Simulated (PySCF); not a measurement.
Gas-phase reaction: 5 AlHCl2 + 2 CH + C3H8 ⇌ 5 Al(CH3)Cl2

Energies from PySCF, thermal terms from the rigid-rotor harmonic-oscillator model, ideal gas at 1 bar. † marks an energy on the PBE0/def2-TZVP geometry and frequencies; other levels use their own. Open shells (unrestricted): CH (multiplicity 2, electronic degeneracy 4); the rest are closed-shell singlets. Spin-orbit splitting is ignored; it lowers the true energy and changes the entropy of CH. Methyl groups turn as free rotors in Al(CH3)Cl2. AlHCl2, Al(CH3)Cl2: computed as isolated molecules; such fragments, hydroxides, amides, oligomers or adducts are transient or little studied in the gas. The harmonic model lacks anharmonicity and excited electronic states, which grow with temperature; levels with a mode under 35 cm⁻¹ are left out. Internal rotation in C3H8 is treated as a harmonic vibration of one conformer, which makes the entropy rough. Warning, spin contamination: CH (BLYP/def2-TZVP†, PBE/def2-SVP, r2SCAN/def2-TZVP†).

ΔH° and ΔS° at 298 K: BLYP/def2-TZVP† -1375 kJ, -407 J/K; PBE/def2-SVP -1503 kJ, -406 J/K; r2SCAN/def2-TZVP† -1475 kJ, -407 J/K.

Q: With the heat capacities included, give log10 K (1 bar) at 800, 1000, 1400, 1800, 2500 K from BLYP/def2-TZVP†, PBE/def2-SVP, r2SCAN/def2-TZVP†.

A: 
```csv
T (K),BLYP/def2-TZVP†,PBE/def2-SVP,r2SCAN/def2-TZVP†
800,68.4,76.9,74.9
1000,50.4,57.2,55.6
1400,29.8,34.8,33.6
1800,18.4,22.3,21.3
2500,7.3,10.1,9.4
```
